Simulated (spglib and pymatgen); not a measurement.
The cell below is in an arbitrary setting: basis, origin, orientation and order of atoms are not standard.

```
K2AlH2OF5
1.0
    2.81726    -7.62489    -4.76910
    3.64766     4.45762    -4.97210
    4.75287    -4.00395    -0.10282
Al F H K O
2 10 4 4 2
Direct
  0.19003   0.52472   0.61736
  0.19003   0.02472   0.61736
  0.41416   0.02701   0.16910
  0.19559   0.77472   0.60624
  0.41416   0.52243   0.16910
  0.38103   0.52472   0.61736
  0.99903   0.52472   0.61736
  0.96590   0.52701   0.06562
  0.38103   0.02472   0.61736
  0.99903   0.02472   0.61736
  0.18447   0.27472   0.62848
  0.96590   0.02243   0.06562
  0.58205   0.17279   0.83332
  0.58205   0.37665   0.83332
  0.79801   0.67279   0.40140
  0.79801   0.87665   0.40140
  0.26618   0.77472   0.04404
  0.69286   0.27472   0.19068
  0.11388   0.27472   0.19068
  0.68720   0.77472   0.04404
  0.65716   0.27472   0.68310
  0.72290   0.77472   0.55162
```

Q: Determine the space group and list the independent atoms.

A: Orthorhombic, point group mmm, Pearson symbol oS44; the primitive cell holds 22 atoms. Sites, in one of the equivalent choices of origin:

Space group Cmcm (No. 63); a = 9.424 Å, b = 8.106 Å, c = 7.609 Å, α = β = γ = 90.00°

```csv
atom,site,symmetry,x,y,z
K,8g,..m,0.2105,0.2867,0.2500
Al,4a,2/m..,0.0000,0.0000,0.0000
H,8f,m..,0.0000,0.6080,0.1481
O,4c,m2m,0.0000,0.5329,0.2500
F,4c,m2m,0.0000,0.0056,0.2500
F,8e,2..,0.1910,0.0000,0.0000
F,8f,m..,0.0000,0.2241,0.5023
```

Coordinates from mp-24608 of the Materials Project (computed, not measured). (spglib and pymatgen; tolerance 0.01 Å.)
